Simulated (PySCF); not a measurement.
Gas-phase reaction: AlH + AlH3.NH3 ⇌ Al2H6 + NH

Computed with PySCF and rigid-rotor harmonic-oscillator thermochemistry at 1 bar. † marks an energy on the PBE0/def2-TZVP geometry and frequencies; other levels use their own. CCSD(T) freezes the core. 6-31G* has spherical d functions here. Open shells (unrestricted): NH (multiplicity 3); the rest are closed-shell singlets. Adducts (AlH3.NH3) have no counterpoise correction, and HF, PBE, BLYP, B3LYP and PBE0 lack dispersion. AlH3.NH3, Al2H6: computed as isolated molecules; such fragments, hydroxides, amides, oligomers or adducts are transient or little studied in the gas. CCSD(T) isn't extrapolated to the basis-set limit.

CCSD(T)/def2-SVP† gives ΔH°(298 K) = 235 kJ.

Task: What do HF/6-31G*, LDA/def2-TZVP†, BLYP/def2-TZVP† give?

Result: HF/6-31G*: 102 kJ; LDA/def2-TZVP†: 317 kJ; BLYP/def2-TZVP†: 255 kJ. For scale, ΔH°(298 K) is 235 kJ at this level, 256 kJ at ωB97M-V/def2-TZVP†, and runs from 100 to 317 kJ over the 19 levels computed.
